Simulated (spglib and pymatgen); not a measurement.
**VCu$_{3}$(SeS)$_{2}$: one structure**

```cif
data_Cu6S4Se4V2
_chemical_formula_sum 'V2 Cu6 Se4 S4'
_space_group_name_H-M_alt 'Cmm2'
_space_group_IT_number 35
_space_group_name_Hall 'C 2 -2'
_cell_length_a 7.71173
_cell_length_b 7.86766
_cell_length_c 5.51541
_cell_angle_alpha 90.000
_cell_angle_beta 90.000
_cell_angle_gamma 90.000
loop_
_space_group_symop_operation_xyz
  'x, y, z'
  '-x, -y, z'
  '-x, y, z'
  'x, -y, z'
  'x+1/2, y+1/2, z'
  '-x+1/2, -y+1/2, z'
  '-x+1/2, y+1/2, z'
  'x+1/2, -y+1/2, z'
loop_
_atom_site_label
_atom_site_type_symbol
_atom_site_symmetry_multiplicity
_atom_site_Wyckoff_symbol
_atom_site_fract_x
_atom_site_fract_y
_atom_site_fract_z
_atom_site_occupancy
V1 V 2 a 0.00000 0.00000 0.99930 1
Cu1 Cu 4 c 0.25000 0.25000 0.98592 1
Cu2 Cu 2 a 0.00000 0.00000 0.50801 1
Se1 Se 4 d 0.24960 0.00000 0.24489 1
S1 S 4 e 0.00000 0.23002 0.76554 1
```

Problem. Compute the powder pattern for Mo Kα radiation (λ = 0.71073 Å).

Solution. Simulated powder pattern, Mo Kα, λ = 0.71073 Å (kinematic, ideal powder, no thermal factors, no anomalous dispersion; the 30 strongest lines at most, above 1 %, up to 2θ = 45°):

```csv
2θ (°),d (Å),I/Imax (%),hkl
7.39,5.515,35,(001)
7.40,5.507,52,(110)
10.58,3.856,7.7,(200)
12.74,3.203,67,(021)
12.91,3.160,59,(201)
16.57,2.466,11,(112)
16.59,2.464,21,(221)
16.72,2.443,6.7,(310)
18.11,2.258,5.5,(022)
20.82,1.967,25,(040)
21.02,1.949,100,(222)
21.24,1.928,25,(400)
22.12,1.853,4.7,(041)
22.21,1.845,7.5,(132)
22.41,1.829,4.6,(312)
24.57,1.670,19,(241)
24.64,1.666,8.3,(023)
24.73,1.659,12,(203)
24.85,1.652,21,(421)
26.88,1.529,5.2,(223)
29.87,1.379,8.1,(004)
29.92,1.377,17,(440)
32.54,1.268,9.2,(243)
32.75,1.260,6.8,(423)
36.59,1.132,16,(262)
36.69,1.129,7.7,(044)
36.95,1.122,7.8,(404)
37.10,1.117,16,(622)
39.03,1.064,4.3,(461)
42.78,0.974,8.8,(444)
```

Structure: Materials Project mp-1216363, relaxed with DFT. Analysis: spglib and pymatgen, 0.01 Å.
